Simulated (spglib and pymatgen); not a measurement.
Simulated powder pattern, Cu Kα1, λ = 1.54056 Å (kinematic, ideal powder, no thermal factors, no anomalous dispersion; the 14 strongest lines at most, above 1 %, up to 2θ = 90°):

```json
[
 {"2θ (°)": "9.82", "I/Imax (%)": "100"},
 {"2θ (°)": "16.52", "I/Imax (%)": "31"},
 {"2θ (°)": "23.85", "I/Imax (%)": "31"},
 {"2θ (°)": "26.18", "I/Imax (%)": "39"},
 {"2θ (°)": "26.19", "I/Imax (%)": "16"},
 {"2θ (°)": "26.70", "I/Imax (%)": "33"},
 {"2θ (°)": "33.41", "I/Imax (%)": "29"},
 {"2θ (°)": "33.42", "I/Imax (%)": "21"},
 {"2θ (°)": "33.42", "I/Imax (%)": "15"},
 {"2θ (°)": "34.49", "I/Imax (%)": "15"},
 {"2θ (°)": "34.54", "I/Imax (%)": "31"},
 {"2θ (°)": "37.12", "I/Imax (%)": "14"},
 {"2θ (°)": "48.77", "I/Imax (%)": "12"},
 {"2θ (°)": "55.01", "I/Imax (%)": "16"}
]
```

Question: Which structure gives this pattern?
A. Na2FePCO7, P2₁/m (No. 11), a = 5.2641 Å, b = 6.5768 Å, c = 9.0526 Å, α = γ = 90.00°, β = 91.32°
B. Na2ScPCO7, P2₁/m (No. 11), a = 5.1890 Å, b = 6.6715 Å, c = 9.0022 Å, α = γ = 90.00°, β = 90.03°
C. K2ScPCO7, P2₁/m (No. 11), a = 5.7228 Å, b = 6.9110 Å, c = 9.7834 Å, α = γ = 90.00°, β = 90.98°
D. Na2GaPCO7, P2₁/m (No. 11), a = 5.1752 Å, b = 6.5256 Å, c = 8.9643 Å, α = γ = 90.00°, β = 90.47°

Answer: B, Na2ScPCO7, P2₁/m (No. 11), a = 5.1890 Å, b = 6.6715 Å, c = 9.0022 Å, α = γ = 90.00°, β = 90.03°

Other candidates: K2ScPCO7, DFT-relaxed, Materials Project mp-772763; Na2FePCO7, DFT-relaxed, Materials Project mp-1176399; Na2GaPCO7, DFT-relaxed, Materials Project mp-768120.

Structure: Materials Project mp-767518, relaxed with DFT. By spglib and pymatgen, symprec 0.01 Å.
